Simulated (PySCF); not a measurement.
Gas-phase reaction: 2 C2HF5 + 2 H = 2 CH2CF2 + 3 F2

Method: PySCF energies plus ideal-gas RRHO corrections (1 bar). † marks an energy on the PBE0/def2-TZVP geometry and frequencies; other levels use their own. CCSD(T) freezes the core. 6-31G* has spherical d functions here. Open shells (unrestricted): H (multiplicity 2); the rest are closed-shell singlets. B3LYP is the form with VWN-RPA correlation. CCSD(T) isn't extrapolated to the basis-set limit. The harmonic model lacks anharmonicity and excited electronic states, which grow with temperature; levels with a mode under 35 cm⁻¹ are left out. Internal rotation in C2HF5 is treated as a harmonic vibration of one conformer, which makes the entropy rough.

ΔH° and ΔS° at 298 K: B3LYP/6-31G* 1084 kJ, 237 J/K; CCSD(T)/def2-SVP† 1143 kJ, 240 J/K; HF/6-31G* 1386 kJ, 244 J/K.

Task: With the heat capacities included, give log10 K (1 bar) at 500, 1000, 1400, 1600, 2000 K from B3LYP/6-31G*, CCSD(T)/def2-SVP†, HF/6-31G*.

Result: 
```json
[
 {"T (K)": "500", "B3LYP/6-31G*": "-101.0", "CCSD(T)/def2-SVP†": "-107.1", "HF/6-31G*": "-132.2"},
 {"T (K)": "1000", "B3LYP/6-31G*": "-45.0", "CCSD(T)/def2-SVP†": "-48.0", "HF/6-31G*": "-60.4"},
 {"T (K)": "1400", "B3LYP/6-31G*": "-29.3", "CCSD(T)/def2-SVP†": "-31.4", "HF/6-31G*": "-40.1"},
 {"T (K)": "1600", "B3LYP/6-31G*": "-24.4", "CCSD(T)/def2-SVP†": "-26.2", "HF/6-31G*": "-33.9"},
 {"T (K)": "2000", "B3LYP/6-31G*": "-17.7", "CCSD(T)/def2-SVP†": "-19.1", "HF/6-31G*": "-25.2"}
]
```
